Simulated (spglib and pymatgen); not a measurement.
AlNi₂ structure problem

A powder of AlNi$_{2}$ is trigonal.

Simulated powder pattern, Mo Kα, λ = 0.71073 Å (kinematic, ideal powder, no thermal factors, no anomalous dispersion; the 18 strongest lines at most, above 1 %, up to 2θ = 45°):

```tsv
2θ (°)	I/Imax (%)
8.31	3.1
11.85	6.0
14.49	20
20.50	100
20.60	96
22.25	1.5
25.28	3.9
27.85	1.2
29.23	33
32.70	2.2
32.84	3.1
33.70	1.0
35.84	14
36.03	31
36.09	15
39.82	3.3
41.70	7.6
41.92	8.5
```

Q: Index the lines and give the lattice centring and cell parameters.

A: Centring P, a = b = 3.9740 Å, c = 4.9043 Å, α = β = 90.00°, γ = 120.00°. Lines: 8.31° (0001), 11.85° (1 0 -1 0), 14.49° (1 0 -1 1)+(0 1 -1 1), 20.50° (0 1 -1 2)+(1 0 -1 2), 20.60° (1 1 -2 0), 22.25° (1 1 -2 1), 25.28° (0 2 -2 1)+(2 0 -2 1), 27.85° (1 0 -1 3)+(0 1 -1 3), 29.23° (2 0 -2 2)+(0 2 -2 2), 32.70° (1 1 -2 3), 32.84° (2 1 -3 1)+(1 2 -3 1), 33.70° (0004), 35.84° (1 0 -1 4)+(0 1 -1 4), 36.03° (1 2 -3 2)+(2 1 -3 2), 36.09° (3 0 -3 0), 39.82° (1 1 -2 4), 41.70° (0 2 -2 4)+(2 0 -2 4), 41.92° (2 2 -4 0). The structure behind the pattern has space group P-3m1 (No. 164); the lines alone need not fix it.

Coordinates from mp-1025044 of the Materials Project (computed, not measured). Analysis: spglib and pymatgen, 0.01 Å.
